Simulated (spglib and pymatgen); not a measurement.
# SrAl₂ structure problem

```
CELL_PARAMETERS angstrom
      0.00000     4.12875     4.12875
      4.12875     0.00000     4.12875
      4.12875     4.12875     0.00000
ATOMIC_POSITIONS crystal
  Sr 0.50000 0.50000 0.50000
  Sr 0.75000 0.75000 0.75000
  Al 0.12500 0.12500 0.12500
  Al 0.62500 0.12500 0.12500
  Al 0.12500 0.12500 0.62500
  Al 0.12500 0.62500 0.12500
```

**Question.** Give it as an XYZ file.

**Answer.** 
```xyz
6
Lattice="0.0000 4.1287 4.1287 4.1287 0.0000 4.1287 4.1287 4.1287 0.0000" Properties=species:S:1:pos:R:3 pbc="T T T"
Sr     4.1287     4.1287     4.1287
Sr     6.1931     6.1931     6.1931
Al     1.0322     1.0322     1.0322
Al     1.0322     3.0966     3.0966
Al     3.0966     3.0966     1.0322
Al     3.0966     1.0322     3.0966
```

The structure is the DFT-relaxed one (GGA, GGA+U or r2SCAN) of Materials Project entry mp-1638. Worked out with spglib and pymatgen to 0.01 Å.
